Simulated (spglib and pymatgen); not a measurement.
```cif
data_Eu4O8Ti2
_chemical_formula_sum 'Eu4 Ti2 O8'
_space_group_name_H-M_alt 'I4/mmm'
_space_group_IT_number 139
_space_group_name_Hall '-I 4 2'
_cell_length_a 3.88889
_cell_length_b 3.88889
_cell_length_c 12.35667
_cell_angle_alpha 90.000
_cell_angle_beta 90.000
_cell_angle_gamma 90.000
loop_
_atom_site_label
_atom_site_type_symbol
_atom_site_symmetry_multiplicity
_atom_site_Wyckoff_symbol
_atom_site_fract_x
_atom_site_fract_y
_atom_site_fract_z
_atom_site_occupancy
Eu1 Eu 4 e 0.00000 0.00000 0.35581 1
Ti1 Ti 2 a 0.00000 0.00000 0.00000 1
O1 O 4 e 0.00000 0.00000 0.16300 1
O2 O 4 c 0.00000 0.50000 0.00000 1
```

Q: Describe the stacking of atomic layers parallel to (110) and the surface mesh of an ideal cut.

A: Surface mesh 5.500 Å × 6.763 Å, angle 114.0°, area 33.98 Å². The stacking repeats (up to a lateral shift) every 2.750 Å. Layers (atoms within 0.1 Å grouped), per mesh:

```csv
layer,height (Å),atoms,formal charge,gap to next (Å)
1,0.00,O2,-4,1.37
2,1.37,Eu2 O2 Ti,+4,1.37
```

With formal charges Eu +2, Ti +4, O -2: every repeat unit of whole layers carries a dipole, Tasker type III (polar); the ideal cut needs charge compensation.

Coordinates from mp-1025200 of the Materials Project (computed, not measured). Analysis: spglib and pymatgen, 0.01 Å.
